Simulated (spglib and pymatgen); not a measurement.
Space group Pmn2₁ (No. 31); a = 7.6781 Å, b = 6.5215 Å, c = 6.3082 Å, α = β = γ = 90.00°

```tsv
atom	site	symmetry	x	y	z
Cu	4b	1	0.2496	0.1667	0.0234
Ge	2a	m..	0.0000	0.6757	0.0181
Hg	2a	m..	0.0000	0.3488	0.5274
S	4b	1	0.2693	0.1568	0.3833
S	2a	m..	0.0000	0.3402	0.9291
S	2a	m..	0.0000	0.7108	0.3739
```

Q: Decompose the zone-centre vibrations into irreducible representations and say which are IR or Raman active.

A: Point group mm2, 16 atoms in the primitive cell, 48 modes. Γ = 14A1 + 10A2 + 10B1 + 14B2. Acoustic: A1 + B1 + B2. IR active: 13A1 + 9B1 + 13B2. Raman active: 13A1 + 10A2 + 9B1 + 13B2. Silent: none. (Labels as in phonopy's character tables, standard setting.)

Structure: Materials Project mp-557574, relaxed with DFT. Worked out with spglib and pymatgen to 0.01 Å.
